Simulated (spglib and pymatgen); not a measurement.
**Y₃(AlNi₃)₂: a form to analyse**

```
Y3(AlNi3)2
1.0
   -4.44126     4.44126     4.44126
    4.44126    -4.44126     4.44126
    4.44126     4.44126    -4.44126
Y Al Ni
6 4 12
Direct
  0.70585   0.70585   0.00000
  0.29415   0.29415   0.00000
  0.00000   0.70585   0.70585
  0.00000   0.29415   0.29415
  0.70585   0.00000   0.70585
  0.29415   0.00000   0.29415
  0.50000   0.50000   0.50000
  0.50000   0.00000   0.00000
  0.00000   0.00000   0.50000
  0.00000   0.50000   0.00000
  0.66694   0.66694   0.33388
  0.33306   0.33306   0.66612
  0.66694   0.33306   0.00000
  0.33306   0.66694   0.00000
  0.33388   0.66694   0.66694
  0.66612   0.33306   0.33306
  0.00000   0.66694   0.33306
  0.00000   0.33306   0.66694
  0.66694   0.33388   0.66694
  0.33306   0.66612   0.33306
  0.33306   0.00000   0.66694
  0.66694   0.00000   0.33306
```

Problem. Compute the reciprocal basis b1, b2, b3 (a_i·b_j = 2π δ_ij).

Solution. rows in 1/Å:
```
0.0000  0.7074  0.7074
0.7074  0.0000  0.7074
0.7074  0.7074  0.0000
```

Zone volume 0.7079 Å⁻³.

Problem. Reduce the Γ-centred 4×4×4 Monkhorst–Pack mesh by symmetry and time reversal: how many points are left?

Solution. 8 of 64.

Coordinates from mp-4577 of the Materials Project (computed, not measured). Worked out with spglib and pymatgen to 0.01 Å.
